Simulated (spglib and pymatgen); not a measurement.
Simulated powder pattern, Co Kα, λ = 1.79026 Å (kinematic, ideal powder, no thermal factors, no anomalous dispersion; the 14 strongest lines at most, above 1 %, up to 2θ = 90°):

```tsv
2θ (°)	I/Imax (%)
13.53	100
36.13	9.0
38.59	8.8
39.30	13
39.68	17
39.73	41
39.92	14
43.51	15
44.02	9.5
45.73	14
49.16	11
51.59	9.3
55.60	12
60.84	11
```

Problem. Pick the candidate that matches the pattern.
(A) MgTe, P6₃mc (No. 186), a = b = 4.5902 Å, c = 7.4378 Å, α = β = 90.00°, γ = 120.00°
(B) Ta2Te3, C2/m (No. 12), a = 15.2330 Å, b = 3.5358 Å, c = 12.4014 Å, α = γ = 90.00°, β = 123.89°
(C) BeTe, F-43m (No. 216), a = b = c = 5.6629 Å, α = β = γ = 90.00°
(D) TaN, P-6m2 (No. 187), a = b = 2.9399 Å, c = 2.8902 Å, α = β = 90.00°, γ = 120.00°

Solution. B, Ta2Te3, C2/m (No. 12), a = 15.2330 Å, b = 3.5358 Å, c = 12.4014 Å, α = γ = 90.00°, β = 123.89°

Other candidates: BeTe, DFT-relaxed, Materials Project mp-252; TaN, DFT-relaxed, Materials Project mp-1459; MgTe, DFT-relaxed, Materials Project mp-1039.

Structure: Materials Project mp-542634, relaxed with DFT. (spglib and pymatgen; tolerance 0.01 Å.)
